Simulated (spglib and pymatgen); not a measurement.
This cell was written in a non-standard basis with a shifted origin.

```
LaSBr
1.0
    7.01557   -14.08718     0.00000
   -7.01557    14.08718     7.19842
    0.00000   -14.08718     0.00000
Br La S
8 8 8
Cartesian
 -0.72639 -11.54501   5.18941
 -5.52715   8.34355   6.73376
  4.99621 -19.83081   1.59020
  1.48842  -4.50142   3.13455
  2.78139 -11.54501   3.13455
 -0.72639   1.29996   1.59020
 -2.01936  -4.50142   5.18941
 -4.23418   1.29996   6.73376
  2.18745  -7.33238   2.13548
 -1.32033  -7.33238   6.18848
  2.08236 -14.37597   2.13548
 -4.82812  -2.91267   5.73469
 -1.32033  -2.91267   2.58927
 -1.42542  -9.95626   2.58927
 -4.93321   4.13092   5.73469
 -1.42542  -0.28879   6.18848
  0.38522  -1.27869   4.21647
 -3.13098   5.76490   4.21647
  3.89301  -8.96635   0.50828
 -3.12256  -1.27869   4.10749
  3.88459 -16.00994   0.61726
  0.37681  -8.32228   4.10749
  0.37681  -1.92276   0.50828
  0.38522  -8.96635   0.61726
```

**Question.** Find the space group, the conventional cell and the occupied Wyckoff positions.

**Answer.** Orthorhombic, point group mmm, Pearson symbol oP24; the primitive cell holds 24 atoms. Sites, in one of the equivalent choices of origin:

Space group Pbca (No. 61); a = 7.0156 Å, b = 14.0872 Å, c = 7.1984 Å, α = 90.00°, β = 90.00°, γ = 90.00°

| atom | site | symmetry | x | y | z |
|---|---|---|---|---|---|
| La | 8c | 1 | 0.2575 | 0.4069 | 0.4685 |
| S | 8c | 1 | 0.4994 | 0.0229 | 0.2576 |
| Br | 8c | 1 | 0.1579 | 0.2941 | 0.1073 |

Coordinates from mp-1211452 of the Materials Project (computed, not measured). Analysis: spglib and pymatgen, 0.01 Å.
